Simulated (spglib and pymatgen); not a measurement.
Space group P6₃/mmc (No. 194); a = 5.8389 Å, b = 5.8389 Å, c = 14.4671 Å, α = 90.00°, β = 90.00°, γ = 120.00°

```tsv
atom	site	symmetry	x	y	z
Ba	4f	3m.	0.6667	0.3333	0.0862
Ba	2b	-6m2	0.0000	0.0000	0.2500
Mg	2a	-3m.	0.0000	0.0000	0.0000
Ir	4f	3m.	0.3333	0.6667	0.1556
O	12k	.m.	0.1709	0.3417	0.0819
O	6h	mm2	0.0316	0.5158	0.2500
```

In the conventional cell, repeated periodically, the Mg atom at (0.0000, 0.0000, 0.0000) of the first cell is removed; no atom relaxes.

Which space group has the crystal after this change?

Trigonal, point group -3m (order 12, from 24), Pearson symbol hP29. Sites in one of the equivalent settings:

Space group P-3m1 (No. 164); a = b = 5.839 Å, c = 14.467 Å, α = β = 90.00°, γ = 120.00°

```csv
atom,site,symmetry,x,y,z
Ba,2d,3m.,0.6667,0.3333,0.4138
Ba,2d,3m.,0.6667,0.3333,0.0862
Ba,2c,3m.,0.0000,0.0000,0.2500
Mg,1b,-3m.,0.0000,0.0000,0.5000
Ir,2d,3m.,0.3333,0.6667,0.1556
Ir,2d,3m.,0.3333,0.6667,0.3444
O,6i,.m.,0.1709,0.3417,0.4181
O,6i,.m.,0.1709,0.3417,0.0819
O,6i,.m.,0.0316,0.5158,0.2500
```

Coordinates from mp-554909 of the Materials Project (computed, not measured). Analysis: spglib and pymatgen, 0.01 Å.
